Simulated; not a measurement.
Defect migration in YOF (R-3m): O vacancy, charge state +2. The step: a nearby O atom hops onto the vacant site; the atom moves 2.33 Å along (0.28, -0.28, -0.07) of the unit cell; the moving atom starts with neighbours 2 F at 2.78, F at 2.79; 2 O at 2.80; Y at 2.22, Y at 2.24, 2 Y at 2.42 Å and ends with 2 F at 2.78, F at 2.79; 2 O at 2.80; Y at 2.22, Y at 2.24, 2 Y at 2.42 Å. DFT values are from the program (plane-wave PAW, 420 eV unless said) in a cell of 72 host sites, spin-restricted, static, with no finite-size correction. The charge state is imposed; whether it is stable for some Fermi level was not computed. Forms of the defect that were not tried may lie lower. For the PBE band: the saddle point's order was not checked, and it lies on a symmetry element of the cell, where a band can be held.

```tsv
Level	Forward barrier (eV)	Cost of the band or of the saddle's single point
CHGNet universal potential (has no charge state), its own band	0.59	-
PBE, the Γ point alone, band relaxed	0.64	around 27 core-minutes (rough)
PBE, a 2×2×2 k-point mesh shifted by half a step along c, same geometries	0.67	very roughly 5 core-minutes
r2SCAN at 500 eV, the Γ point alone, same geometries	0.70	very roughly 2.2 core-minutes
```

The program is a first-principles code.
